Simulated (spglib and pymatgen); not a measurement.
## Nd₄Sb₃: a form to analyse

```
Nd4Sb3
1.0
   -4.75790     4.75790     4.75790
    4.75790    -4.75790     4.75790
    4.75790     4.75790    -4.75790
Nd Sb
8 6
Cartesian
 -0.66858   4.08932   0.66858
  6.46826  -1.71037   1.71037
  0.66858   0.66858   0.66858
 -1.71037   1.71037   6.46826
  4.08932   0.66858  -0.66858
  1.71037   6.46826  -1.71037
  0.66858  -0.66858   4.08932
  3.04753   3.04753   3.04753
  0.00000   7.13684   1.18947
  0.00000   2.37895   3.56842
  1.18947   0.00000   7.13684
  3.56842   0.00000   2.37895
  7.13684   1.18947   0.00000
  2.37895   3.56842   0.00000
```

Task: Compute the reciprocal basis b1, b2, b3 (a_i·b_j = 2π δ_ij).

Result: rows in 1/Å:
```
0.0000  0.6603  0.6603
0.6603  0.0000  0.6603
0.6603  0.6603  0.0000
```

Zone volume 0.5758 Å⁻³.

Task: How many irreducible k-points remain of a Γ-centred 8×8×8 mesh, with time reversal?

Result: 29 of 512.

Task: Which high-symmetry points and path would a band plot use?

Result: Several could match; the one computed here: the path of Hinuma et al. (seekpath, lattice type cI1): Γ–H, H–N, N–Γ, Γ–P, P–H, P–N.

```tsv
point	k1	k2	k3
Γ	0.0000	0.0000	0.0000
H	0.5000	-0.5000	0.5000
N	0.0000	0.0000	0.5000
P	0.2500	0.2500	0.2500
```

Coordinates from mp-530 of the Materials Project (computed, not measured). (spglib and pymatgen; tolerance 0.01 Å.)
